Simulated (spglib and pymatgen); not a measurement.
Space group I4/mmm (No. 139); a = b = 4.502 Å, c = 11.121 Å, α = β = γ = 90.00°

```tsv
atom	site	symmetry	x	y	z
Ba	2a	4/mmm	0.0000	0.0000	0.0000
Al	4d	-4m2	0.0000	0.5000	0.2500
Ga	4e	4mm	0.0000	0.0000	0.3797
```

Task: Expand the sites to the full conventional cell.

Result: 10 atoms, in fractional coordinates:

```json
[
 {"atom": "Ba", "x": "0.0000", "y": "0.0000", "z": "0.0000"},
 {"atom": "Ba", "x": "0.5000", "y": "0.5000", "z": "0.5000"},
 {"atom": "Al", "x": "0.0000", "y": "0.5000", "z": "0.2500"},
 {"atom": "Al", "x": "0.0000", "y": "0.5000", "z": "0.7500"},
 {"atom": "Al", "x": "0.5000", "y": "0.0000", "z": "0.2500"},
 {"atom": "Al", "x": "0.5000", "y": "0.0000", "z": "0.7500"},
 {"atom": "Ga", "x": "0.0000", "y": "0.0000", "z": "0.3797"},
 {"atom": "Ga", "x": "0.0000", "y": "0.0000", "z": "0.6203"},
 {"atom": "Ga", "x": "0.5000", "y": "0.5000", "z": "0.1203"},
 {"atom": "Ga", "x": "0.5000", "y": "0.5000", "z": "0.8797"}
]
```

Coordinates from mp-1207061 of the Materials Project (computed, not measured). By spglib and pymatgen, symprec 0.01 Å.
